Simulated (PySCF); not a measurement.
Gas-phase reaction: TaCl3NH + HOCl + N = TaCl4NH2 + NO

Computed with PySCF and rigid-rotor harmonic-oscillator thermochemistry at 1 bar. † marks an energy on the PBE0/def2-TZVP geometry and frequencies; other levels use their own. MP2 and CCSD(T) freeze the core. Open shells (unrestricted): N (multiplicity 4), NO (multiplicity 2); the rest are closed-shell singlets. Spin-orbit splitting is ignored; it lowers the true energy and changes the entropy of NO. B3LYP is the form with VWN-RPA correlation. Ta: scalar-relativistic def2 core potential, no spin-orbit coupling. TaCl3NH, TaCl4NH2: computed as isolated molecules; such fragments, hydroxides, amides, oligomers or adducts are transient or little studied in the gas. MP2 isn't extrapolated to the basis-set limit. CCSD(T) isn't extrapolated to the basis-set limit.

```
level               ΔH°(298 K), kJ
------------------  --------------
B3LYP/def2-TZVP†              -519
CCSD(T)/def2-SVP†                …
MP2/def2-SVP†                    …
PBE/def2-TZVP†                -555
PBE0/def2-QZVP†               -524
PBE0/def2-TZVP                -527
ωB97M-V/def2-TZVP†               …
```

### Question
Complete the blanks.

### Answer

- CCSD(T)/def2-SVP†, ΔH°(298 K), kJ: -499
- MP2/def2-SVP†, ΔH°(298 K), kJ: -493
- ωB97M-V/def2-TZVP†, ΔH°(298 K), kJ: -532
